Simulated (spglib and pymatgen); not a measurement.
**LiVOF₃ in P2₁**

Space group P2₁ (No. 4); a = 5.3634 Å, b = 5.2769 Å, c = 5.9516 Å, α = γ = 90.00°, β = 116.33°

```csv
atom,site,symmetry,x,y,z
Li,2a,1,0.2701,0.2625,0.5237
V,2a,1,0.2694,0.5435,0.0010
O,2a,1,0.4882,0.7948,0.0458
F,2a,1,0.0660,0.5523,0.6411
F,2a,1,0.0344,0.2359,0.9787
F,2a,1,0.4287,0.4798,0.3606
```

**Question.** List all atoms of the conventional cell.

**Answer.** 12 atoms, in fractional coordinates:

```
atom       x       y       z
----  ------  ------  ------
Li    0.2701  0.2625  0.5237
Li    0.7299  0.7625  0.4763
V     0.2694  0.5435  0.0010
V     0.7306  0.0435  0.9990
O     0.4882  0.7948  0.0458
O     0.5118  0.2948  0.9542
F     0.0660  0.5523  0.6411
F     0.9340  0.0523  0.3589
F     0.0344  0.2359  0.9787
F     0.9656  0.7359  0.0213
F     0.4287  0.4798  0.3606
F     0.5713  0.9798  0.6394
```

The structure is the DFT-relaxed one (GGA, GGA+U or r2SCAN) of Materials Project entry mp-765230. (spglib and pymatgen; tolerance 0.01 Å.)
